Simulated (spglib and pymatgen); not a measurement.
**KNa$_{4}$Cl$_{5}$ structure problem**

```cif
data_Cl15K3Na12
_chemical_formula_sum 'K3 Na12 Cl15'
_space_group_name_H-M_alt 'R-3m :H'
_space_group_IT_number 166
_space_group_name_Hall '-R 3 2"'
_cell_length_a 4.03469
_cell_length_b 4.03469
_cell_length_c 49.99843
_cell_angle_alpha 90.000
_cell_angle_beta 90.000
_cell_angle_gamma 120.000
loop_
_atom_site_label
_atom_site_type_symbol
_atom_site_symmetry_multiplicity
_atom_site_Wyckoff_symbol
_atom_site_fract_x
_atom_site_fract_y
_atom_site_fract_z
_atom_site_occupancy
K1 K 3 a 0.00000 0.00000 0.00000 1
Na1 Na 6 c 0.00000 0.00000 0.40455 1
Na2 Na 6 c 0.00000 0.00000 0.19867 1
Cl1 Cl 6 c 0.00000 0.00000 0.29361 1
Cl2 Cl 3 b 0.00000 0.00000 0.50000 1
Cl3 Cl 6 c 0.00000 0.00000 0.10293 1
```

### Question
Treat the ions as point charges K +1, Na +1, Cl -1: what are the Madelung potentials and the lattice sum per formula unit?

### Answer
Ewald energy -43.81 eV per KNa4Cl5 (-4227 kJ/mol). Potentials: K (3a) -7.11 V, Na (6c at 0.000, 0.000, 0.405) -9.22 V, Na (6c at 0.000, 0.000, 0.199) -9.26 V, Cl (6c at 0.000, 0.000, 0.294) 8.91 V, Cl (3b) 8.54 V, Cl (6c at 0.000, 0.000, 0.103) 8.60 V (zero of potential: the cell average). This is the point-charge term alone, without repulsion, polarisation or covalency.

Structure: Materials Project mp-1223387, relaxed with DFT. By spglib and pymatgen, symprec 0.01 Å.
